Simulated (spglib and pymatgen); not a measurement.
Space group P2₁3 (No. 198); a = b = c = 6.365 Å, α = β = γ = 90.00°

```
atom  site  symmetry       x       y       z
----  ----  --------  ------  ------  ------
Pr      4a       .3.  0.3743  0.3743  0.3743
Si      4a       .3.  0.6608  0.6608  0.6608
Ir      4a       .3.  0.0704  0.0704  0.0704
```

Q: List the spots of the zero-order Laue zone for the beam along [111].

A: one of each Friedel pair, out to 0.67 1/Å (kinematic intensities, thin crystal, no double diffraction; above 0.5 % of the strongest):

```csv
hkl,g (1/Å),d (Å),I (%)
2 -1 -1,0.385,2.598,100
1 1 -2,0.385,2.598,100
1 -2 1,0.385,2.598,100
2 0 -2,0.444,2.250,20
2 -2 0,0.444,2.250,20
0 2 -2,0.444,2.250,20
3 -1 -2,0.588,1.701,39
3 -2 -1,0.588,1.701,77
2 1 -3,0.588,1.701,77
2 -3 1,0.588,1.701,39
1 2 -3,0.588,1.701,39
1 -3 2,0.588,1.701,77
3 0 -3,0.667,1.500,20
3 -3 0,0.667,1.500,20
0 3 -3,0.667,1.500,20
```

Structure: Materials Project mp-1209346, relaxed with DFT. Worked out with spglib and pymatgen to 0.01 Å.
